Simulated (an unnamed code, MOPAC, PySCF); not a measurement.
Noncovalent pair: CH4 (SMILES C) (first 5 atoms) with C3H8O (SMILES CC(C)O); geometry from B3LYP-D3(BJ)/def2-TZVP, rigid monomers moved along the line of their centres of mass till H3···O9 is 2.35 Å.
(charge 0, multiplicity 1):
```xyz
17

C     -0.02375     0.08597     0.25668
H      0.55077     0.99697     0.42466
H     -0.02841    -0.51653     1.16366
H     -1.04657     0.35040    -0.01039
H      0.42698    -0.47678    -0.56030
C      1.26044     0.73811     3.93208
C      0.00007    -0.07872     4.18255
C     -1.26564     0.67970     3.82965
O     -0.00686    -1.27330     3.39003
H      1.26562     1.64203     4.54476
H      1.32109     1.02861     2.88184
H      2.15640     0.16356     4.18194
H     -0.03867    -0.35648     5.24490
H     -2.14238     0.05348     3.99603
H     -1.24883     0.97584     2.77942
H     -1.35726     1.57721     4.44332
H      0.80623    -1.76052     3.56128
```

Counterpoise-corrected where a basis set is named; no monomer relaxation. Rows marked so take none.

Rows in 3-21G, 6-31G*, STO-3G carry no dispersion term and start afresh at each structure (6-31G* with six Cartesian d functions). MP2/6-31G* freezes PySCF's default core. The state that PM6 reach isn't checked.

Codes used: the unnamed code with Gaussian orbitals; MOPAC for PM6 (differences of heats of formation); PySCF for 3-21G rows, 6-31G* rows, STO-3G rows, the dispersion terms. Each number belongs to the level named beside it.

Other levels give for the interaction energy: PBE/def2-TZVPPD 1.2; B3LYP/def2-TZVPPD 4.9; B3LYP-D3(BJ)/def2-TZVPPD -3.7; wB97M-V/def2-TZVPPD -3.6 kJ/mol.

**Question.** What do these common cheap choices give for the same quantity: PM6, HF/STO-3G (no counterpoise), HF/3-21G (no counterpoise), HF/6-31G* (no counterpoise), B3LYP/3-21G (no counterpoise), B3LYP/6-31G*, MP2/6-31G*, MP2/6-31G* (no counterpoise)?

**Answer.** PM6 -4.7; HF/STO-3G (no counterpoise) 0.4; HF/3-21G (no counterpoise) -10.0; HF/6-31G* (no counterpoise) 3.4; B3LYP/3-21G (no counterpoise) -18.7; B3LYP/6-31G* 4.1; MP2/6-31G* 2.4; MP2/6-31G* (no counterpoise) -6.4 kJ/mol. They span -18.7 to 4.1 kJ/mol.
